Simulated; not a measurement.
The pair A = CH3F (SMILES CF) (first 5 atoms), B = AsH3 (SMILES [AsH3]); geometry from B3LYP-D3(BJ)/def2-TZVP.
(charge 0, multiplicity 1):
```xyz
9

C     -0.305    -0.307    -0.570
F      0.732    -0.829     0.199
H      0.121     0.355    -1.324
H     -0.834    -1.133    -1.047
H     -0.977     0.246     0.086
As     0.033     0.129     3.205
H      0.312    -1.362     3.331
H      0.096     0.335     4.716
H      1.509     0.459     3.033
```

Correlated levels freeze the cores. Filled d and f shells under p-block atoms count as core. MP2 and its Hartree–Fock in aug-cc-pVQZ, aug-cc-pVTZ are density fitted.

Run with Gaussian orbitals. Each number belongs to the level named beside it.

The counterpoise-corrected interaction energy is E(AB) − E(A in the pair's basis) − E(B in the pair's basis). Total energies (hartree):

| level | AB | A in the pair's basis | B in the pair's basis |
|---|---|---|---|
| HF/aug-cc-pVTZ | -2375.0706135 | -139.0970704 | -2235.9736710 |
| MP2/aug-cc-pVTZ | -2375.6780779 | -139.5415867 | -2236.1340871 |
| HF/aug-cc-pVQZ | -2375.0835237 | -139.1064707 | -2235.9771876 |
| MP2/aug-cc-pVQZ | -2375.7306088 | -139.5811734 | -2236.1469024 |
| MP2/aug-cc-pVDZ | -2375.4514841 | -139.4173258 | -2236.0321330 |
| CCSD(T)/aug-cc-pVDZ | -2375.5138074 | -139.4471136 | -2236.0647625 |

Question: Work out the counterpoise-corrected interaction energy at the basis-set limit: extrapolate the MP2 correlation part as X⁻³, take Hartree–Fock from the larger set, and add the CCSD(T) − MP2 difference of aug-cc-pVDZ.

Answer: 
1. Differences (1 hartree = 627.509 kcal/mol): HF/aug-cc-pVTZ 0.080; MP2/aug-cc-pVTZ -1.509; HF/aug-cc-pVQZ 0.084; MP2/aug-cc-pVQZ -1.590; MP2/aug-cc-pVDZ -1.271; CCSD(T)/aug-cc-pVDZ -1.212.
2. Correlation parts, MP2 less HF: -1.589 in aug-cc-pVTZ (X = 3), -1.674 in aug-cc-pVQZ (X = 4).
3. Limit (4³·(-1.674) − 3³·(-1.589))/(4³ − 3³) = -1.736; with HF/aug-cc-pVQZ it gives -1.652.
4. CCSD(T) less MP2 in aug-cc-pVDZ: 0.059.
Result: -1.59 kcal/mol, against -1.51 at MP2/aug-cc-pVTZ. It is an estimate of this method's limit, not of the exact value.
